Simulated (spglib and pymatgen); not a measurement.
Space group Pnma (No. 62); a = 6.5259 Å, b = 3.5256 Å, c = 8.7883 Å, α = β = γ = 90.00°

| atom | site | symmetry | x | y | z |
|---|---|---|---|---|---|
| Zr | 4c | .m. | 0.2188 | 0.7500 | 0.3371 |
| P | 4c | .m. | 0.4041 | 0.2500 | 0.1448 |
| P | 4c | .m. | 0.1070 | 0.7500 | 0.0393 |

List all atoms of the conventional cell.

12 atoms, in fractional coordinates:

| atom | x | y | z |
|---|---|---|---|
| Zr | 0.2188 | 0.7500 | 0.3371 |
| Zr | 0.2812 | 0.2500 | 0.8371 |
| Zr | 0.7188 | 0.7500 | 0.1629 |
| Zr | 0.7812 | 0.2500 | 0.6629 |
| P | 0.0959 | 0.7500 | 0.6448 |
| P | 0.4041 | 0.2500 | 0.1448 |
| P | 0.5959 | 0.7500 | 0.8552 |
| P | 0.9041 | 0.2500 | 0.3552 |
| P | 0.1070 | 0.7500 | 0.0393 |
| P | 0.3930 | 0.2500 | 0.5393 |
| P | 0.6070 | 0.7500 | 0.4607 |
| P | 0.8930 | 0.2500 | 0.9607 |

Structure: Materials Project mp-1523, relaxed with DFT. By spglib and pymatgen, symprec 0.01 Å.
